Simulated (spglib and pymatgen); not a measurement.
Space group P-62m (No. 189); a = 5.296 Å, b = 5.296 Å, c = 5.063 Å, α = 90.00°, β = 90.00°, γ = 120.00°

```csv
atom,site,symmetry,x,y,z
Li,3f,m2m,0.3331,0.3331,0.0000
Li,1b,-62m,0.0000,0.0000,0.5000
Mg,2d,-6..,0.3333,0.6667,0.5000
```

Generate every atomic position in the conventional cell.

6 atoms, in fractional coordinates:

```csv
atom,x,y,z
Li,0.0000,0.6669,0.0000
Li,0.3331,0.3331,0.0000
Li,0.6669,0.0000,0.0000
Li,0.0000,0.0000,0.5000
Mg,0.3333,0.6667,0.5000
Mg,0.6667,0.3333,0.5000
```

Coordinates from mp-1094576 of the Materials Project (computed, not measured). Worked out with spglib and pymatgen to 0.01 Å.
